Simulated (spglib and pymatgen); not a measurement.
Space group Cmcm (No. 63); a = 14.3037 Å, b = 4.7001 Å, c = 4.5981 Å, α = β = γ = 90.00°

```tsv
atom	site	symmetry	x	y	z
Ti	8g	..m	0.1076	0.2287	0.2500
Pd	8g	..m	0.3054	0.2165	0.2500
Pd	4c	m2m	0.0000	0.7021	0.2500
```

Task: List all atoms of the conventional cell.

Result: 20 atoms, in fractional coordinates:

```csv
atom,x,y,z
Ti,0.1076,0.2287,0.2500
Ti,0.1076,0.7713,0.7500
Ti,0.3924,0.2713,0.7500
Ti,0.3924,0.7287,0.2500
Ti,0.6076,0.2713,0.7500
Ti,0.6076,0.7287,0.2500
Ti,0.8924,0.2287,0.2500
Ti,0.8924,0.7713,0.7500
Pd,0.1946,0.2835,0.7500
Pd,0.1946,0.7165,0.2500
Pd,0.3054,0.2165,0.2500
Pd,0.3054,0.7835,0.7500
Pd,0.6946,0.2165,0.2500
Pd,0.6946,0.7835,0.7500
Pd,0.8054,0.2835,0.7500
Pd,0.8054,0.7165,0.2500
Pd,0.0000,0.2979,0.7500
Pd,0.0000,0.7021,0.2500
Pd,0.5000,0.2021,0.2500
Pd,0.5000,0.7979,0.7500
```

Structure: Materials Project mp-30840, relaxed with DFT. By spglib and pymatgen, symprec 0.01 Å.
